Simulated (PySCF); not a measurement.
Job for PySCF: R-HF/3-21G on C3H4O (SMILES C=CC=O), a point of a torsion scan.

```python
from pyscf import gto, scf, dft, mp
from pyscf.data.elements import chemcore

mol = gto.M(
    atom='''
    C     1.19236428    0.06472959   -0.06388495
    C     0.03109615   -0.41782062    0.35683424
    C    -1.24695698    0.15926744   -0.08063477
    O    -2.22879596   -0.48017521   -0.34920721
    H     1.24547588    0.96299362   -0.65837536
    H     2.12889138   -0.41355747    0.16734235
    H    -0.02975265   -1.34559083    0.90926944
    H    -1.21955436    1.25799487   -0.22969028
    ''',
    basis='3-21g',
    charge=0, spin=0, verbose=3, max_memory=1800)
mf = scf.RHF(mol)
mf.conv_tol = 1e-8
mf.max_cycle = 100
mf.kernel()
if not mf.converged:
    mf = mf.newton().run(mf.mo_coeff, mf.mo_occ)
```

It printed:

```
converged SCF energy = -189.683996145996
```

Self-consistency was reached.

Cost: around 0.14 core-seconds (rough).
